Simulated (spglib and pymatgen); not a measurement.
```cif
data_Co12Sc8Si20
_chemical_formula_sum 'Sc8 Co12 Si20'
_space_group_name_H-M_alt 'Ibam'
_space_group_IT_number 72
_space_group_name_Hall '-I 2 2c'
_cell_length_a 9.41040
_cell_length_b 10.89786
_cell_length_c 5.39261
_cell_angle_alpha 90.000
_cell_angle_beta 90.000
_cell_angle_gamma 90.000
loop_
_atom_site_label
_atom_site_type_symbol
_atom_site_symmetry_multiplicity
_atom_site_Wyckoff_symbol
_atom_site_fract_x
_atom_site_fract_y
_atom_site_fract_z
_atom_site_occupancy
Sc1 Sc 8 j 0.23275 0.36475 0.00000 1
Co1 Co 4 a 0.00000 0.00000 0.25000 1
Co2 Co 8 j 0.39009 0.13833 0.00000 1
Si1 Si 4 b 0.00000 0.50000 0.25000 1
Si2 Si 8 g 0.00000 0.22515 0.25000 1
Si3 Si 8 j 0.16233 0.09923 0.00000 1
```

Q: Describe the stacking of atomic layers parallel to (011) and the surface mesh of an ideal cut.

A: Surface mesh 7.688 Å × 7.688 Å, angle 104.5°, area 57.21 Å². The stacking repeats (up to a lateral shift) every 4.833 Å. Layers (atoms within 0.1 Å grouped), per mesh:

```tsv
layer	height (Å)	atoms	gap to next (Å)
1	0.00	Co Si	0.55
2	0.55	Co Sc	0.18
3	0.73	Si	0.36
4	1.09	Si	0.24
5	1.33	Si	0.36
6	1.69	Si	0.18
7	1.87	Sc Co	0.55
8	2.42	Co Si	0.55
9	2.96	Co Sc	0.18
10	3.15	Si	0.36
11	3.50	Si	0.24
12	3.75	Si	0.36
13	4.10	Si	0.18
14	4.29	Sc Co	0.55
```

Structure: Materials Project mp-1189893, relaxed with DFT. Worked out with spglib and pymatgen to 0.01 Å.
